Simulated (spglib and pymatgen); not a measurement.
```
SmY3
1.0
    7.32361     0.00000     0.00000
   -3.66180     6.34243     0.00000
    0.00000     0.00000     5.87630
Sm Y
2 6
Direct
  0.33333   0.66667   0.75000
  0.66667   0.33333   0.25000
  0.16603   0.33206   0.25000
  0.83397   0.66794   0.75000
  0.83397   0.16603   0.75000
  0.16603   0.83397   0.25000
  0.66794   0.83397   0.25000
  0.33206   0.16603   0.75000
```

Q: Give the reciprocal lattice vectors (with 2π) and the volume of the Brillouin zone.

A: rows in 1/Å:
```
0.8579  0.4953  0.0000
0.0000  0.9907  0.0000
0.0000  0.0000  1.0692
```

Zone volume 0.9088 Å⁻³.

Q: How many irreducible k-points remain of a Γ-centred 12×12×8 mesh, with time reversal?

A: 95 of 1152.

Q: Which high-symmetry points and path would a band plot use?

A: This is not unique; one that fits is the path of Hinuma et al. (seekpath, lattice type hP2): Γ–M, M–K, K–Γ, Γ–A, A–L, L–H, H–A, L–M, H–K.

```
point      k1      k2      k3
-----  ------  ------  ------
Γ      0.0000  0.0000  0.0000
M      0.5000  0.0000  0.0000
K      0.3333  0.3333  0.0000
A      0.0000  0.0000  0.5000
L      0.5000  0.0000  0.5000
H      0.3333  0.3333  0.5000
```

Coordinates from mp-979292 of the Materials Project (computed, not measured). (spglib and pymatgen; tolerance 0.01 Å.)
